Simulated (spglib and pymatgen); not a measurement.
## Nd₄Cu₂O₇: one structure

This cell was written in a non-standard basis with a shifted origin.

```cif
data_Cu2Nd4O7
_chemical_formula_sum 'Cu2 Nd4 O7'
_space_group_name_H-M_alt 'P 1'
_space_group_IT_number 1
_cell_length_a 12.40079
_cell_length_b 17.59944
_cell_length_c 6.68363
_cell_angle_alpha 148.520
_cell_angle_beta 139.322
_cell_angle_gamma 16.347
loop_
_space_group_symop_operation_xyz
  'x, y, z'
loop_
_atom_site_label
_atom_site_type_symbol
_atom_site_fract_x
_atom_site_fract_y
_atom_site_fract_z
_atom_site_occupancy
Cu1 Cu 0.19329 0.75833 0.91405 1
Cu2 Cu 0.69329 0.75833 0.41405 1
Nd1 Nd 0.66987 0.11570 0.39063 1
Nd2 Nd 0.71671 0.40096 0.43747 1
Nd3 Nd 0.17182 0.09903 0.89258 1
Nd4 Nd 0.21476 0.41763 0.93552 1
O1 O 0.49464 0.74806 0.21540 1
O2 O 0.32544 0.50627 0.04620 1
O3 O 0.06114 0.01039 0.78190 1
O4 O 0.85317 0.48318 0.57393 1
O5 O 0.89194 0.76860 0.61270 1
O6 O 0.69329 0.25833 0.41405 1
O7 O 0.53341 0.03348 0.25417 1
```

Problem. Reduce this cell to its standard setting and name the space group.

Solution. Monoclinic, point group 2/m, Pearson symbol mS26; the primitive cell holds 13 atoms. Sites, in one of the equivalent choices of origin:

Space group C2/m (No. 12); a = 12.8164 Å, b = 3.7979 Å, c = 8.5286 Å, α = γ = 90.00°, β = 109.44°

```
atom  site  symmetry       x       y       z
----  ----  --------  ------  ------  ------
Nd      4i         m  0.1593  0.5000  0.3192
Nd      4i         m  0.3574  0.0000  0.1661
Cu      2a       2/m  0.0000  0.0000  0.0000
Cu      2c       2/m  0.5000  0.5000  0.5000
O       4i         m  0.0103  0.0000  0.2911
O       4i         m  0.2752  0.0000  0.3847
O       2b       2/m  0.0000  0.5000  0.0000
O       4i         m  0.2479  0.5000  0.1199
```

Structure: Materials Project mp-556595, relaxed with DFT. Analysis: spglib and pymatgen, 0.01 Å.
